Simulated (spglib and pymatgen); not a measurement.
**YbCrO4 in I4₁/amd**

Space group I4₁/amd, origin choice 1 (No. 141); a = 7.2454 Å, b = 7.2454 Å, c = 6.2122 Å, α = 90.00°, β = 90.00°, γ = 90.00°

```
atom  site  symmetry       x       y       z
----  ----  --------  ------  ------  ------
Yb      4a      -4m2  0.0000  0.0000  0.0000
Cr      4b      -4m2  0.0000  0.0000  0.5000
O      16h       .m.  0.3190  0.0000  0.0852
```

Do the factor-group analysis of the Γ-point phonons.

Point group 4/mmm, 12 atoms in the primitive cell, 36 modes. Γ = 2A1g + A2g + 4B1g + B2g + 5Eg + A1u + 4A2u + B1u + 2B2u + 5Eu. Acoustic: A2u + Eu. IR active: 3A2u + 4Eu. Raman active: 2A1g + 4B1g + B2g + 5Eg. Silent: A2g + A1u + B1u + 2B2u. (Labels as in phonopy's character tables, standard setting.)

Coordinates from mp-19023 of the Materials Project (computed, not measured). Worked out with spglib and pymatgen to 0.01 Å.
